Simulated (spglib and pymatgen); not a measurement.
Gd(SiNi)2 in I4/mmm

Space group I4/mmm (No. 139); a = b = 3.969 Å, c = 9.531 Å, α = β = γ = 90.00°

```csv
atom,site,symmetry,x,y,z
Gd,2a,4/mmm,0.0000,0.0000,0.0000
Si,4e,4mm,0.0000,0.0000,0.3712
Ni,4d,-4m2,0.0000,0.5000,0.2500
```

All Gd atoms are moved by 0.15 Å along [100], the rest is kept.

Problem. Which space group has the crystal after this change?

Solution. Orthorhombic, point group mm2 (order 4, from 16), Pearson symbol oI10. Sites in one of the equivalent settings:

Space group Imm2 (No. 44); a = c = 3.969 Å, b = 9.531 Å, α = β = γ = 90.00°

| atom | site | symmetry | x | y | z |
|---|---|---|---|---|---|
| Gd | 2a | mm2 | 0.0000 | 0.0000 | 0.9622 |
| Si | 4d | m.. | 0.0000 | 0.3712 | 0.0000 |
| Ni | 4d | m.. | 0.0000 | 0.2500 | 0.5000 |

The structure is the DFT-relaxed one (GGA, GGA+U or r2SCAN) of Materials Project entry mp-20956. (spglib and pymatgen; tolerance 0.01 Å.)
